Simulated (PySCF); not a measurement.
Gas-phase reaction: CH2CHF + CH3CF3 + 6 H → 4 CH3F

Computed with PySCF and rigid-rotor harmonic-oscillator thermochemistry at 1 bar. † marks an energy on the PBE0/def2-TZVP geometry and frequencies; other levels use their own. MP2 freezes the core. 6-31G* has spherical d functions here. Open shells (unrestricted): H (multiplicity 2); the rest are closed-shell singlets. B3LYP is the form with VWN-RPA correlation. MP2 isn't extrapolated to the basis-set limit; its ΔH°(298 K) is -1188.3 kJ in def2-SVP and -1276.5 kJ in def2-TZVPP. The harmonic model lacks anharmonicity and excited electronic states, which grow with temperature; levels with a mode under 35 cm⁻¹ are left out. Internal rotation in CH3CF3 is treated as a harmonic vibration of one conformer, which makes the entropy rough.

```tsv
level	ΔE electronic, kJ	ΔH°(298 K), kJ	ΔS°(298 K), J/K	ΔG°(1800 K), kJ
B3LYP/6-31G*	-1466	-1329	-336	-570
B3LYP/def2-TZVP†	-1509	-1373	-336	-615
BLYP/def2-TZVP†	-1486	-1350	-336	-592
M06-2X/def2-TZVP†	-1464	-1328	-336	-570
MP2/def2-SVP†	-1324	-1188	-336	-430
MP2/def2-TZVPP†	-1413	-1277	-336	-519
PBE/def2-SVP	-1359	-1230	-337	-472
PBE0/def2-TZVP	-1436	-1300	-336	-542
LDA/def2-TZVP†	-1511	-1375	-336	-617
```
ΔH° is lowest at LDA/def2-TZVP† and highest at MP2/def2-SVP†. No reference value is set beside these.
